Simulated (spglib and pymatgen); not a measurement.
# Pr(CoB)2 in I4/mmm

Space group I4/mmm (No. 139); a = 3.573 Å, b = 3.573 Å, c = 10.070 Å, α = 90.00°, β = 90.00°, γ = 90.00°

| atom | site | symmetry | x | y | z |
|---|---|---|---|---|---|
| Pr | 2a | 4/mmm | 0.0000 | 0.0000 | 0.0000 |
| Co | 4d | -4m2 | 0.0000 | 0.5000 | 0.2500 |
| B | 4e | 4mm | 0.0000 | 0.0000 | 0.3335 |

In the conventional cell, repeated periodically, the Pr atom at (0.0000, 0.0000, 0.0000) of the first cell is replaced by Sc; no atom relaxes.

### Question
Give the symmetry of the changed crystal and its independent sites.

### Answer
Tetragonal, point group 4/mmm (order 16, from 16), Pearson symbol tP10. (No energy is implied.) Sites in one of the equivalent settings:

Space group P4/mmm (No. 123); a = 3.573 Å, b = 3.573 Å, c = 10.070 Å, α = 90.00°, β = 90.00°, γ = 90.00°

| atom | site | symmetry | x | y | z |
|---|---|---|---|---|---|
| Sc | 1a | 4/mmm | 0.0000 | 0.0000 | 0.0000 |
| Co | 4i | 2mm. | 0.0000 | 0.5000 | 0.2500 |
| B | 2h | 4mm | 0.5000 | 0.5000 | 0.1665 |
| B | 2g | 4mm | 0.0000 | 0.0000 | 0.3335 |
| Pr | 1d | 4/mmm | 0.5000 | 0.5000 | 0.5000 |

Coordinates from mp-4322 of the Materials Project (computed, not measured). (spglib and pymatgen; tolerance 0.01 Å.)
